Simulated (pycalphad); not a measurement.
**Freezing of Sn-Al alloys with rising Al**

All values are pycalphad results on the COST 507 light-alloy database (1999) (1 atm), not direct measurements. The data set is of 1999 and partly superseded. Phase fractions are per mole of atoms.

Scheil-Gulliver runs (no diffusion in the solid, steps of 4 K) beside full equilibrium.

```
alloy              liquidus (K)  Scheil, half solid (K)  Scheil, 80 % solid (K)  Scheil, invariant end (K)  liquid left at that end  equilibrium solidus (K)
-----------------  ------------  ----------------------  ----------------------  -------------------------  -----------------------  -----------------------
Sn-6.43Al (at.%)            609    at the invariant end    at the invariant end                        502                     0.95                      502
Sn-19.28Al (at.%)           733    at the invariant end    at the invariant end                        502                     0.82                      502
Sn-25.7Al (at.%)            769    at the invariant end    at the invariant end                        502                     0.76                      502
```
